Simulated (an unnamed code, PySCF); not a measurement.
Ga(H)2(F)(HOMe) (CH₆FGaO), SMILES CO.[F][GaH2] (of its parts, which are bonded in the computed structure), neutral, multiplicity 1. Atoms are numbered in the order given.

```xyz
10

Ga    -0.7931     0.0431    -0.0314
H     -1.2805    -0.0502     1.4528
H     -1.4185    -0.5661    -1.3354
F      0.1877     1.5118    -0.3511
C      2.0597    -0.5644     0.7505
O      0.9535    -1.1509     0.0275
H      2.9380    -1.2203     0.6689
H      1.7387    -0.5067     1.7974
H      2.2651     0.4460     0.3720
H      1.2198    -1.3122    -0.8931
```
Charge 0, spin multiplicity 1.

The structure is a stationary point at TPSSh-D3(BJ)/def2-SVP. The structure was generated by enumeration; whether it is a known compound was not checked.

Two levels are set side by side: PBE-D3(BJ)/def2-SVP (unnamed code) and TPSSh-D3(BJ)/def2-SVP (PySCF). Each level has its own optimised geometry; the coordinates shown are those of the second. Frequencies come from the Hessian of PySCF at each geometry. Differences are taken from unrounded values.

| quantity | TPSSh-D3(BJ) |
|---|---|
| mean bond length (Å) | 1.417 |
| bond Ga1–F4 (Å) | 1.795 |
| bond Ga1–O6 (Å) | 2.116 |
| bond C5–O6 (Å) | 1.446 |
| bond Ga1–H2 (Å) | 1.565 |
| bond Ga1–H3 (Å) | 1.569 |
| bond C5–H7 (Å) | 1.099 |
| bond C5–H8 (Å) | 1.097 |
| bond C5–H9 (Å) | 1.098 |
| bond O6–H10 (Å) | 0.972 |
| highest harmonic wavenumber (cm⁻¹) | 3760 |
| mean harmonic wavenumber (cm⁻¹) | 1280 |
| zero-point energy (kcal/mol) | 43.91 |

Task: What does PBE-D3(BJ) give, and how far is it from TPSSh-D3(BJ)? (The exact figures need the calculation; the answer reports its results.)

Result: 
| quantity | PBE-D3(BJ) | PBE-D3(BJ) minus TPSSh-D3(BJ) |
|---|---|---|
| mean bond length (Å) | 1.429 | 0.011 |
| bond Ga1–F4 (Å) | 1.808 | 0.013 |
| bond Ga1–O6 (Å) | 2.149 | 0.033 |
| bond C5–O6 (Å) | 1.446 | 0.000 |
| bond Ga1–H2 (Å) | 1.575 | 0.010 |
| bond Ga1–H3 (Å) | 1.580 | 0.011 |
| bond C5–H7 (Å) | 1.108 | 0.009 |
| bond C5–H8 (Å) | 1.106 | 0.009 |
| bond C5–H9 (Å) | 1.108 | 0.009 |
| bond O6–H10 (Å) | 0.978 | 0.006 |
| highest harmonic wavenumber (cm⁻¹) | 3684 | -76 |
| mean harmonic wavenumber (cm⁻¹) | 1244 | -36 |
| zero-point energy (kcal/mol) | 42.67 | -1.25 |

Exact exchange shortens and stiffens bonds; PBE has none. Differences between two approximate levels are no errors against the true value.
